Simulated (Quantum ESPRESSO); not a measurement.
# Quantum ESPRESSO run on a (001) slab of Au (cut from a parent of space group no. 225; 4 atoms in the cell): self-consistent single point

Computed with PBEsol, GBRV 1.5 ultrasoft (PBESOL) pseudopotentials (plane waves; Quantum ESPRESSO).

Input as run:

```fortran
&CONTROL
   calculation = 'scf'
   prefix = 'pwscf'
   outdir = './out'
   pseudo_dir = './'
   tprnfor = .true.
   tstress = .true.
/
&SYSTEM
   ibrav = 0
   nat = 4
   ntyp = 1
   ecutwfc = 40
   ecutrho = 320
   occupations = 'smearing'
   smearing = 'fermi-dirac'
   degauss = 0.0073499
/
&ELECTRONS
   conv_thr = 1.0e-11
   mixing_beta = 0.4
   mixing_mode = 'local-TF'
/
ATOMIC_SPECIES
Au   196.9666  au_pbesol_v1.uspp.F.UPF
ATOMIC_POSITIONS {crystal}
Au    0.0000000000    0.0000000000    0.4494070000
Au    0.0000000000    0.5000000000    0.3482310000
Au    0.0000000000    0.0000000000    0.6517690000
Au    0.0000000000    0.5000000000    0.5505880000
K_POINTS {automatic}
7 7 1  0 0 0
CELL_PARAMETERS {angstrom}
   2.8763410000     0.0000000000     0.0000000000
  -2.8763410000     2.8763410000     0.0000000000
   0.0000000000     0.0000000000    20.1015990000
```

Output (repeated stretches shortened):

```
     Message from routine setup:
     using ibrav=0 with symmetry is DISCOURAGED, use correct ibrav instead
     G-vector sticks info
     --------------------
     sticks:   dense  smooth     PW     G-vecs:    dense   smooth      PW
     Sum         749     373    113               108573    38357    6525

     bravais-lattice index     =            0
     lattice parameter (alat)  =       5.4355  a.u.
     unit-cell volume          =    1122.2974 (a.u.)^3
     number of atoms/cell      =            4
     number of atomic types    =            1
     number of electrons       =        44.00
     number of Kohn-Sham states=           26
     kinetic-energy cutoff     =      40.0000  Ry
     charge density cutoff     =     320.0000  Ry
     scf convergence threshold =      1.0E-11
     mixing beta               =       0.4000
     number of iterations used =            8  local-TF  mixing
     Exchange-correlation= SLA  PW   PSX  PSC
                           (   1   4  10   8   0   0   0)

     crystal axes: (cart. coord. in units of alat)
               a(1) = (   1.000000   0.000000   0.000000 )
               a(2) = (  -1.000000   1.000000   0.000000 )
               a(3) = (   0.000000   0.000000   6.988601 )

     reciprocal axes: (cart. coord. in units 2 pi/alat)
               b(1) = (  1.000000  1.000000 -0.000000 )
               b(2) = (  0.000000  1.000000  0.000000 )
               b(3) = (  0.000000 -0.000000  0.143090 )

     ./au_pbesol_v1.uspp.F.UPF
     Pseudo is Ultrasoft + core correction, Zval = 11.0
     Using radial grid of  985 points,  7 beta functions with:
     Q(r) pseudized with  6 coefficients,  rinner =    1.900   1.900   1.900
                                                       1.900   1.900   1.900
                                                       1.900

     atomic species   valence    mass     pseudopotential
     Au               11.00   196.96660     Au( 1.00)

     16 Sym. Ops., with inversion, found ( 8 have fractional translation)

   Cartesian axes

     site n.     atom                  positions (alat units)
         1        Au     tau(   1) = (   0.0000000   0.0000000   3.1407261  )
         2        Au     tau(   2) = (  -0.5000000   0.5000000   2.4336474  )
         3        Au     tau(   3) = (   0.0000000   0.0000000   4.5549534  )
         4        Au     tau(   4) = (  -0.5000000   0.5000000   3.8478397  )

     number of k points=    10  Fermi-Dirac smearing, width (Ry)=  0.0073
                       cart. coord. in units 2pi/alat
        k(    1) = (   0.0000000   0.0000000   0.0000000), wk =   0.0408163
        k(    2) = (   0.0000000   0.1428571   0.0000000), wk =   0.1632653
        k(    3) = (   0.0000000   0.2857143   0.0000000), wk =   0.1632653
   [... 7 lines left out ...]

     Dense  grid:   108573 G-vectors     FFT dimensions: (  32,  48, 225)

     Smooth grid:    38357 G-vectors     FFT dimensions: (  24,  32, 160)

     Initial potential from superposition of free atoms

     starting charge      43.9996, renormalised to      44.0000

     negative rho (up, down):  2.019E-05 0.000E+00

     Self-consistent Calculation

     iteration #  1     ecut=    40.00 Ry     beta= 0.40
     Davidson diagonalization with overlap
     ethr =  1.00E-02,  avg # of iterations =  3.1

     Threshold (ethr) on eigenvalues was too large:
     Diagonalizing with lowered threshold

     Davidson diagonalization with overlap
     ethr =  5.52E-04,  avg # of iterations =  1.9

     negative rho (up, down):  1.596E-03 0.000E+00

     total energy              =    -458.92605839 Ry
     estimated scf accuracy    <       0.27273328 Ry

     iteration #  2     ecut=    40.00 Ry     beta= 0.40
     Davidson diagonalization with overlap
     ethr =  6.20E-04,  avg # of iterations =  1.0

     negative rho (up, down):  4.591E-03 0.000E+00

     total energy              =    -458.88993621 Ry
     estimated scf accuracy    <       0.09299058 Ry

     iteration #  3     ecut=    40.00 Ry     beta= 0.40
     Davidson diagonalization with overlap
     ethr =  2.11E-04,  avg # of iterations =  2.0

     negative rho (up, down):  4.200E-03 0.000E+00

     total energy              =    -458.91126195 Ry
     estimated scf accuracy    <       0.00198846 Ry

   [... 25 blocks of this kind left out ...]

     iteration # 29     ecut=    40.00 Ry     beta= 0.40
     Davidson diagonalization with overlap
     ethr =  1.00E-13,  avg # of iterations =  4.7

     negative rho (up, down):  4.245E-05 0.000E+00

     total energy              =    -458.91147170 Ry
     estimated scf accuracy    <          4.1E-11 Ry

     iteration # 30     ecut=    40.00 Ry     beta= 0.40
     Davidson diagonalization with overlap
     ethr =  1.00E-13,  avg # of iterations =  2.0

     negative rho (up, down):  4.251E-05 0.000E+00

     End of self-consistent calculation

          k = 0.0000 0.0000 0.0000 (  4845 PWs)   bands (ev):

    -6.0615  -4.4715  -3.4477  -3.2364  -3.1296  -2.5437  -1.7945  -1.4265
    -1.0598  -1.0598  -0.2591  -0.1622  -0.1622  -0.0517   0.2763   0.3543
     0.8217   0.8973   0.8973   1.3373   1.4645   1.5693   1.5693   2.7838
     4.5685   7.6436

          k = 0.0000 0.1429 0.0000 (  4839 PWs)   bands (ev):

    -5.6181  -4.1265  -3.1967  -2.9268  -2.8796  -2.2484  -1.6569  -1.2295
    -1.1473  -0.9880  -0.8563  -0.3804  -0.2772   0.1362   0.3143   0.3655
     0.4062   0.5688   1.0787   1.1014   1.3359   1.4317   1.6162   3.5681
     5.6664   8.0343

   [... 8 blocks of this kind left out ...]

     the Fermi energy is     2.9873 ev

!    total energy              =    -458.91147170 Ry
     estimated scf accuracy    <          1.4E-12 Ry
     smearing contrib. (-TS)   =      -0.00383700 Ry
     internal energy E=F+TS    =    -458.90763470 Ry

     The total energy is F=E-TS. E is the sum of the following terms:
     one-electron contribution =   -1845.95196664 Ry
     hartree contribution      =     958.71613873 Ry
     xc contribution           =    -247.74528824 Ry
     ewald contribution        =     676.07348144 Ry

     convergence has been achieved in  30 iterations

     negative rho (up, down):  4.251E-05 0.000E+00

     Forces acting on atoms (cartesian axes, Ry/au):

     atom    1 type  1   force =     0.00000000    0.00000000   -0.00555075
     atom    2 type  1   force =     0.00000000    0.00000000    0.00584712
     atom    3 type  1   force =     0.00000000    0.00000000   -0.00584712
     atom    4 type  1   force =     0.00000000    0.00000000    0.00555075

     Total force =     0.011402     Total SCF correction =     0.000005

     negative rho (up, down):  4.251E-05 0.000E+00
          total   stress  (Ry/bohr**3)                   (kbar)     P=      -16.31
  -0.00014447   0.00000000   0.00000000          -21.25        0.00        0.00
   0.00000000  -0.00014447   0.00000000            0.00      -21.25        0.00
   0.00000000   0.00000000  -0.00004362            0.00        0.00       -6.42

   JOB DONE.
```

The run converged in 30 iterations.

The starting cell has typed, rounded lattice constants, without a prior relaxation at this level. The slab is cut from that crystal, and its faces are unrelaxed. Its lattice was rescaled by up to half a per cent.

Cost on one core of a shared machine: roughly 4 min.
